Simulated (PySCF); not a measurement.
Gas-phase reaction: SiO2 + 2 SiH3 → 2 H2SiO + SiH2

Energies from PySCF (xtb for GFN2), thermal terms from the rigid-rotor harmonic-oscillator model, ideal gas at 1 bar. † marks an energy on the PBE0/def2-TZVP geometry and frequencies; other levels use their own. MP2 freezes the core. 6-31G* has spherical d functions here. Open shells (unrestricted): SiH3 (multiplicity 2); the rest are closed-shell singlets. GFN2 has no spin-polarisation term. B3LYP is the form with VWN-RPA correlation. H2SiO: computed as isolated molecules; such fragments, hydroxides, amides, oligomers or adducts are transient or little studied in the gas. MP2 isn't extrapolated to the basis-set limit; its ΔH°(298 K) is -6.9 kJ in def2-SVP and -22.6 kJ in def2-TZVPP. The harmonic model lacks anharmonicity and excited electronic states, which grow with temperature; levels with a mode under 35 cm⁻¹ are left out.

```
level               ΔE electronic, kJ  ΔH°(298 K), kJ  ΔS°(298 K), J/K  ΔG°(1000 K), kJ
------------------  -----------------  --------------  ---------------  ---------------
B3LYP/def2-TZVP†                  -37             -39               12              -49
GFN2-xTB                         -161            -165               11             -172
HF/6-31G*                           6               6               13               -4
M06-2X/def2-TZVP†                 -32             -35               12              -45
MP2/def2-SVP†                      -4              -7               12              -17
PBE/def2-SVP                       -6             -10               12              -19
PBE0/def2-TZVP                    -11             -14               12              -24
LDA/def2-TZVP†                    -26             -29               12              -39
ωB97X-V/def2-TZVP†                -41             -44               12              -54
```
ΔH° is lowest at GFN2-xTB and highest at HF/6-31G*. No reference value is set beside these.
